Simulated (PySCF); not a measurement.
Gas-phase reaction: GeH4 + 3 GeF2 = 2 GeH2 + 2 GeF3

Computed with PySCF and rigid-rotor harmonic-oscillator thermochemistry at 1 bar. † marks an energy on the PBE0/def2-TZVP geometry and frequencies; other levels use their own. MP2 freezes the core. 6-31G* has spherical d functions here. Open shells (unrestricted): GeF3 (multiplicity 2); the rest are closed-shell singlets. B3LYP is the form with VWN-RPA correlation. Ge: all electrons, no relativistic terms. GeH2, GeF3: computed as isolated molecules; such fragments, hydroxides, amides, oligomers or adducts are transient or little studied in the gas. MP2 isn't extrapolated to the basis-set limit.

| level | ΔH°(298 K), kJ |
|---|---|
| B3LYP/def2-TZVP† | (withheld) |
| BLYP/def2-TZVP† | 530 |
| HF/6-31G* | 397 |
| M06-2X/def2-TZVP† | 458 |
| MP2/def2-TZVPP† | 499 |
| PBE/def2-SVP | (withheld) |
| PBE/def2-TZVP† | (withheld) |
| PBE0/def2-QZVP† | (withheld) |

Fill in the missing entries.


- B3LYP/def2-TZVP†, ΔH°(298 K), kJ: 518
- PBE/def2-SVP, ΔH°(298 K), kJ: 506
- PBE/def2-TZVP†, ΔH°(298 K), kJ: 515
- PBE0/def2-QZVP†, ΔH°(298 K), kJ: 495
